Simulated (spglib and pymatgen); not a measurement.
Simulated powder pattern, Fe Kα, λ = 1.93735 Å (kinematic, ideal powder, no thermal factors, no anomalous dispersion; the 14 strongest lines at most, above 1 %, up to 2θ = 90°):

| 2θ (°) | I/Imax (%) |
|---|---|
| 32.34 | 15 |
| 43.12 | 44 |
| 44.28 | 48 |
| 45.77 | 100 |
| 46.27 | 70 |
| 53.16 | 24 |
| 53.86 | 15 |
| 59.75 | 19 |
| 61.84 | 31 |
| 67.60 | 21 |
| 67.68 | 13 |
| 79.18 | 18 |
| 85.54 | 19 |
| 85.90 | 13 |

Task: Which structure gives this pattern?
A. LaFe2AsN, Cmcm (No. 63), a = 3.7890 Å, b = 11.0963 Å, c = 7.1129 Å, α = β = γ = 90.00°
B. LaCo2AsN, Cmcm (No. 63), a = 3.7703 Å, b = 11.0626 Å, c = 6.9575 Å, α = β = γ = 90.00°
C. LaNi2AsN, Cmcm (No. 63), a = 3.6999 Å, b = 11.3785 Å, c = 6.9154 Å, α = β = γ = 90.00°

Result: B, LaCo2AsN, Cmcm (No. 63), a = 3.7703 Å, b = 11.0626 Å, c = 6.9575 Å, α = β = γ = 90.00°

Other candidates: LaFe2AsN, DFT-relaxed, Materials Project mp-1078491; LaNi2AsN, DFT-relaxed, Materials Project mp-1078408.

Coordinates from mp-1078291 of the Materials Project (computed, not measured). Analysis: spglib and pymatgen, 0.01 Å.
